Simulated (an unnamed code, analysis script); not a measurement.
# CaMn2As2: bilinear and biquadratic exchange by hand

One moment of CaMn2As2, with its lattice images, was turned under a lock. Fix two constants from two angles, and predict a withheld one.

Calculated with the unnamed code; PBEsol, PAW set soft_1 (files made for PBE).

## 1. Starting point

It takes space group P-3m1 (No. 164, trigonal). Conventional cell: a = 4.000 Å, b = 4.000 Å, c = 6.996 Å, α = 90.00°, β = 90.00°, γ = 120.00°. Ca has 6 As at 2.99 Å nearest. Nearest to Mn lie 4 As at 2.41 to 2.44 Å. Nearest to As lie 4 Mn at 2.41 to 2.44 Å and 3 Ca at 2.99 Å. Farther neighbours are not listed.

The cell comes from the Materials Project, a database of computed structures, and the real compound, where it exists, may take another one.

The cell of this run holds 5 atoms, 2 of them with a starting moment; values «a cell» refer to the cell of the run in question.

## 2. One of the runs

input.yaml

```yaml
crystal:
  lattice:
    - [4.0003377127, 0.0, 0.0]
    - [-2.0001688564, 3.4643940829, 0.0]
    - [0.0, 0.0, 6.995535]
  atoms:
    - { symbol: Ca, position: [0.0, 0.0, 0.0] }
    - { symbol: Mn, position: [0.33333333, 0.66666667, 0.615869], spin: 3.13, spin_axis: [0.0, 0.0, 1.0] }
    - { symbol: Mn, position: [0.66666667, 0.33333333, 0.384131], spin: 3.13, spin_axis: [0.0, 0.0, -1.0] }
    - { symbol: As, position: [0.66666667, 0.33333333, 0.729099] }
    - { symbol: As, position: [0.33333333, 0.66666667, 0.270901] }
kpoints:
  mp_grid: { grid: [10, 10, 5] }
hamiltonian:
  xc: pbesol
  pseudopotentials: { kind: paw, paw: { folder: soft_1 }, xc_functional: pbe }
scf:
  occupations: { method: fermi_dirac, width: 0.05 }
  max_iter: 120
  convergence: { dr2_threshold: 1.0e-08 }
  lower_state_search: "off"
basis:
  ecutwfc: 420.0
magnetization:
  noncollinear: true
magnetic_configurations:
  lock: { kind: ray, floor_fraction: 0.25 }
  seed: rotate
  angular_fan:
    site: 2
    rotation_axis: [0, 1, 0]
    angles_deg: [0, 30, 60, 90, 135, 180]
```

The run is started by

```
$ dft run input.yaml --threads 4 --pin off --max-ram 8192MiB --backend cpu --events-out ev --progress --plain --runs-dir out
```

Numbers of over 12 decimals in the logs are rounded to 6 here.

Log:

```text
Engine: dft, aarch64-unknown-linux-gnu
Pseudopotentials: kind: paw
Pseudopotential: Ca, paw, valence charge 10, recommended cutoff 420 eV (normal), soft_1/Ca.paw
Pseudopotential: Mn, paw, valence charge 15, recommended cutoff 420 eV (normal), soft_1/Mn.paw
Pseudopotential: As, paw, valence charge 15, recommended cutoff 420 eV (normal), soft_1/As.paw
Functional definition: PBEsol
[...]
fan2.60                  converged     -19159.7291308                  +124.229     2.37e-4       6.47e-2      1    0     1
  fan2.90                  converged     -19159.6250909                  +228.234     7.45e-5       6.82e-2      1    0     1
  fan2.135                 converged     -19159.5081520                  +345.155     3.36e-4       3.68e-2      1    0     1
  fan2.180                 converged     -19159.4728549                  +380.476    3.04e-16      6.07e-16      0    0     6
[key lines of the parts left out:]
SCF converged after 14 iterations
Magnetization: |M| = 0.0000 μB,  M = (-0.0000, +0.0000, -0.0000) μB
Free energy (F): -19159.853331 eV
Fermi energy:    11.094452 eV
```

Elapsed: 44 min, on 4 threads of Arm Neoverse V2, shared host; peak memory 5.1 GiB.

## 3. The energies

The batch turns atom 2 of the input (counted from 0, Mn) about y, from the antiferromagnetic reference. Energies are those of the cell, corrected to the locked directions.

| angle θ (°) | E (meV) | turned moment (μB) |
| --- | --- | --- |
| 0 | 0.00 | 3.130 |
| 30 | ? | 3.110 |
| 60 | 124.23 | 3.022 |
| 90 | 228.23 | 2.883 |
| 135 | 345.16 | 2.601 |
| 180 | 380.48 | 2.479 |

Wanted: E at 30°.

## 4. Two constants

A bilinear term goes as cos θ and a biquadratic one as cos²θ, so E(θ) = A (1 − cos θ) + B sin²θ. At 180° the sine vanishes: A = E(180°)/2 = 380.48/2 = 190.240 meV. At 90°, E = A + B, so B = 228.23 − (190.240) = 37.990 meV.

| θ (°) | from A and B (meV) | computed (meV) |
| --- | --- | --- |
| 60 | 123.61 | 124.23 |
| 135 | 343.75 | 345.16 |

At 30°: 190.240 × 0.1340 + (37.990) × 0.2500 = 34.98 meV.

## 5. Results

```json
{"A": "190 meV", "B": "38.0 meV", "predicted at 30°": "35.0 meV", "computed at 30°": "34.5 meV"}
```

In words: The two constants predict 34.98 meV, and the batch gave 34.5 meV. |B| is 20 % of |A|, so a Heisenberg term alone is not enough. A > 0: the reference is the lower of the two collinear ends. With two magnetic atoms a cell and E = −Σ J e·e over ordered pairs, A = 2 s J_sum with s = -1 for the reference, so the couplings of one atom to all images of the other sum to -95.1 meV. Couplings of the turned atom to its own images don't enter, and spin–orbit coupling is switched off. The reference is the best of 2 collinear starts, and the real order can be another. The moment changes along the turn, so A and B also hold that change. Energies are free energies at a smearing of 0.05 eV, and with partly filled levels differences shift, at times strongly, as the smearing goes to zero. In doubt: the program's search for lower states was switched off, so a lower magnetic state than those reached may exist.

[Logs and program files are shortened in this print: banners, set-up blocks, solver, clock and traceback lines can be left out without a mark of their own.]

[Logs are printed without paths, hosts, clocks, repeated set-up lines and the standing remarks that a program may print on its own settings, such as how far it seeks lower states.]

[Hosts, paths, dates, database ids (printed as entryN), source tags and the programs' standing remarks are cut or masked in the printed files.]
